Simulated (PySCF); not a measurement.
Gas-phase reaction: ZrCl2(OH)2 + ClO + H2O = ZrCl3OH + 3 OH

Computed with PySCF (xtb for GFN2) and rigid-rotor harmonic-oscillator thermochemistry at 1 bar. † marks an energy on the PBE0/def2-TZVP geometry and frequencies; other levels use their own. Open shells (unrestricted): ClO (multiplicity 2, electronic degeneracy 4), OH (multiplicity 2, electronic degeneracy 4); the rest are closed-shell singlets. GFN2 has no spin-polarisation term. Spin-orbit splitting is ignored; it lowers the true energy and changes the entropy of ClO, OH. Zr: scalar-relativistic def2 core potential, no spin-orbit coupling. ZrCl2(OH)2, ZrCl3OH: computed as isolated molecules; such fragments, hydroxides, amides, oligomers or adducts are transient or little studied in the gas. The harmonic model lacks anharmonicity and excited electronic states, which grow with temperature; levels with a mode under 35 cm⁻¹ are left out. Soft modes under 120 cm⁻¹ make the harmonic entropy rough for ZrCl2(OH)2, ZrCl3OH.

ΔH° and ΔS° at 298 K: BLYP/def2-TZVP† 398 kJ, 128 J/K; GFN2-xTB 649 kJ, 115 J/K; M06-2X/def2-TZVP† 372 kJ, 128 J/K; PBE0/def2-QZVP† 367 kJ, 128 J/K; r2SCAN/def2-TZVP† 361 kJ, 128 J/K.

Q: With the heat capacities included, give log10 K (1 bar) at 500, 800, 1400, 1600, 2500 K from BLYP/def2-TZVP†, GFN2-xTB, M06-2X/def2-TZVP†, PBE0/def2-QZVP†, r2SCAN/def2-TZVP†.

A: 
| T (K) | BLYP/def2-TZVP† | GFN2-xTB | M06-2X/def2-TZVP† | PBE0/def2-QZVP† | r2SCAN/def2-TZVP† |
|---|---|---|---|---|---|
| 500 | -34.9 | -61.7 | -32.1 | -31.6 | -31.0 |
| 800 | -19.2 | -36.2 | -17.5 | -17.2 | -16.8 |
| 1400 | -8.0 | -18.1 | -7.0 | -6.9 | -6.6 |
| 1600 | -6.2 | -15.1 | -5.3 | -5.1 | -5.0 |
| 2500 | -1.5 | -7.5 | -1.0 | -0.9 | -0.8 |
